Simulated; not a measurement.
# Input and output of a self-consistent single point for CsBr (P1, 6 atoms in the cell) (unnamed code)

Computed with PBEsol, default PAW files made with PBE (plane waves; the unnamed code).

Input as run:

Input for the unnamed code:
```yaml
crystal:
  lattice:
    - [5.62670400, 0.00000000, 0.00000000]
    - [-2.81335200, 4.87286900, 0.00000000]
    - [0.00000000, 0.00000000, 12.89051500]
  atoms:
    - { symbol: Cs, position: [0.71665200, 0.00188800, 0.66465900] }
    - { symbol: Cs, position: [0.00023300, 0.72041500, 0.33420800] }
    - { symbol: Cs, position: [0.27559700, 0.27754100, -0.00035500] }
    - { symbol: Br, position: [0.49516700, 0.00039100, 0.16512900] }
    - { symbol: Br, position: [0.00235600, 0.48650300, 0.83455400] }
    - { symbol: Br, position: [0.50999600, 0.51326300, 0.50180500] }
basis:
  ecutwfc: 420.0
kpoints:
  mp_grid: { grid: [4, 4, 2] }
hamiltonian:
  xc: pbesol
  pseudopotentials: { kind: paw }
scf:
  occupations: { method: cold, width: 0.136 }
output:
  forces: true
  eigenvalues: true
  stress: true
```

The program printed (abridged):

```
WARN dft: RAYON_NUM_THREADS=1 ignored (pool sized by the plan → 1); use --threads N
Pseudopotentials: kind: paw
Pseudopotential: Cs, paw, valence charge 9
Pseudopotential: Br, paw, valence charge 7
Crystal: 6 atoms, lattice volume = 353.435 Å³
Basis set: ecut = 420 eV, 6979 PW (Γ), exchange–correlation on 80×80×180 points (8 copies of the dense FFT grid, shifted against one another)
Bands: 30, of which v1, the nominal top of the filled ones, is band 24 counted from 1 (23 counted from 0)
Symmetry: 1 space group operations
Space group: P1 (ITA 1), of the structure as read, at distance tolerance 7.1e-5 Å
k-points: 20 of 32 (time reversal used)
PAW frozen core: Cs, regenerated for the run's functional, and the local potential with it
PAW frozen core: Br, regenerated for the run's functional, and the local potential with it
Initial density: superposition of atomic densities (neutral atoms: chi_scale 0, normalization atom), corrected by the library's trained network
Initial wavefunctions: pseudopotential atomic-orbital guess
Eigensolver: davidson
Functional: x = pbesol(κ = 0.804, μ = 0.12345679012345678), c = pbesol(β = 0.046)
SCF iter   1: F=—  HF=-24976.275263 eV  |F-HF|=—  |Δ(HF+E_count)|=         —  Δρ=8.59e-4  dr2=1.96e-3  ethr=1.77e-3  ⟨swp⟩=11.1  Hψ=3522  notcnv=0
all-band conjugate gradients solve this SCF's bands
preconditioner: auto → Resta (q_TF=auto, 1.956 Å⁻¹)
SCF iter   2: F=—  HF=-24976.273876 eV  |F-HF|=—  |Δ(HF+E_count)|=   1.39e-3  S|Δr|=    0.00e0  Δρ=4.72e-4  dr2=5.39e-4  ethr=4.09e-6  ⟨swp⟩=2.9  Hψ=1408  notcnv=0
SCF iter   3: F=—  HF=-24976.274621 eV  |F-HF|=—  |Δ(HF+E_count)|=   7.45e-4  S|Δr|=    0.00e0  Δρ=8.07e-5  dr2=2.55e-5  ethr=1.12e-6  ⟨swp⟩=2.1  Hψ=936  notcnv=0
SCF iter   4: F=—  HF=-24976.274703 eV  |F-HF|=—  |Δ(HF+E_count)|=   8.19e-5  S|Δr|=    0.00e0  Δρ=1.91e-5  dr2=1.83e-6  ethr=5.31e-8  ⟨swp⟩=2.0  Hψ=985  notcnv=0
SCF iter   5: F=—  HF=-24976.274711 eV  |F-HF|=—  |Δ(HF+E_count)|=   8.28e-6  S|Δr|=    0.00e0  Δρ=5.45e-6  dr2=1.89e-7  ethr=3.82e-9  ⟨swp⟩=2.0  Hψ=925  notcnv=0
SCF iter   6: F=-24976.274712 eV  HF=-24976.274712 eV  |F-HF|=1.50e-8  |Δ(HF+E_count)|=   9.34e-7  S|Δr|=    0.00e0  Δρ=9.56e-7  dr2=5.65e-9  ethr=2.08e-10  ⟨swp⟩=13.1  Hψ=3485  notcnv=0
SCF 1 converged in 6 iterations: F = -24976.274712 eV  dr2 = 5.65e-9
SCF converged after 6 iterations
Stability not checked (fill_not_monotonic)
Free energy (F): -24976.274712 eV
Harris-Foulkes:  -24976.274712 eV  (|F-HF|=1.50e-8)
Internal energy: -24976.274712 eV  (E = F + TS)
E sigma→0 (E₀):  -24976.274712 eV
Fermi energy:    2.191808 eV
Step filling:    the computed levels leave a gap of 3.5029 eV = 25.8 smearing widths
--- Per-component energies (eV) ---
  E_band       = -308.527996
  E_kinetic    = 831.601582
  E_local      = -1881.369417  (includes V_loc(G=0)·N_el)
  E_nonlocal   = 305.287575
  E_hartree    = 614.769002
  E_xc         = -1305.701132
  E_vxc        = -693.559025  (∫ρ·V_xc dr)
  E_paw        = -21558.941534  (= ΣΔE_a)
  E_vpaw       = -100.027570  (= ΣTr[D̂ρ^β])
  E_aug_tail   = -0.000005  (compensation charges beyond the density's cutoff)
  E_ewald      = -1982.630076
  E_core_change = 0.709291  (= ΣΔE_core)
  E_smearing   = 0.000000  (= −TS)
  E_closure    = 0.000000  (closes the sum)
  Σ components = -24976.274712   (vs F -24976.274712, Δ=0.00e0)
--- Forces (eV/Å), atoms counted from 1 ---
  atom   1  Cs    -0.13335021     0.10646153     0.09575728
  atom   2  Cs     0.09333303    -0.06963417    -0.06786471
  atom   3  Cs     0.12688761     0.05194752     0.09137098
  atom   4  Br     0.67079603    -0.02978097     0.06908591
  atom   5  Br    -0.42365680     0.63820519    -0.10150146
  atom   6  Br    -0.33401255    -0.69721396    -0.08685418
  max |Σ_I F_I| component: 1.49e-5 eV/Å
--- Stress (GPa, compression-positive) ---
        0.017918      -0.079903       0.119714
       -0.079903       0.042873       0.068333
        0.119714       0.068333       1.343954
  P = ⅓ Tr σ = 0.4682 GPa (4.682 kbar)
  The stress holds the Pulay correction. Without it, at fixed plane waves, as pw.x and ABINIT print it: P = 0.4640 GPa
--- Band table (eV; the first three rows and the last of 20) ---
  k-point 0: bands = ["-19.6584", "-19.5999", "-19.5385", "-12.0975", "-12.0145", "-11.9615", "-6.5125", "-6.4863", "-6.4786", "-6.4307", "-6.4187", "-6.3771", "-6.3525", "-6.3457", "-6.2975", "-0.5094", "-0.4739", "-0.2995", "-0.2815", "-0.2176", [...]
  k-point 1: bands = ["-19.6584", "-19.5999", "-19.5384", "-12.1007", "-12.0042", "-11.9685", "-6.4917", "-6.4881", "-6.4750", "-6.4335", "-6.4195", "-6.4088", "-6.3622", "-6.3514", "-6.2693", "-0.6398", "-0.3625", "-0.3390", "-0.2120", "-0.1362", [...]
  k-point 2: bands = ["-19.6566", "-19.5977", "-19.5368", "-12.1000", "-12.0162", "-11.9596", "-6.5418", "-6.5229", "-6.4855", "-6.4491", "-6.4389", "-6.4008", "-6.3638", "-6.3520", "-6.2976", "-0.5002", "-0.4666", "-0.3305", "-0.2596", "-0.1901", [...]
  k-point 19: bands = ["-19.6547", "-19.5965", "-19.5343", "-12.1070", "-12.0096", "-11.9625", "-6.5685", "-6.5257", "-6.5047", "-6.4812", "-6.4556", "-6.4268", "-6.3901", "-6.3871", "-6.2631", "-0.5527", "-0.4294", "-0.3799", "-0.2527", "-0.1830", [...]
```

The run converged in 6 iterations.

The starting cell was generated: these elements placed on a structure prototype, without a prior relaxation; it need not be a known phase or ordering of this composition. Its atoms were displaced at random. The unnamed code's pressure includes its estimate of the finite-basis (Pulay) stress.
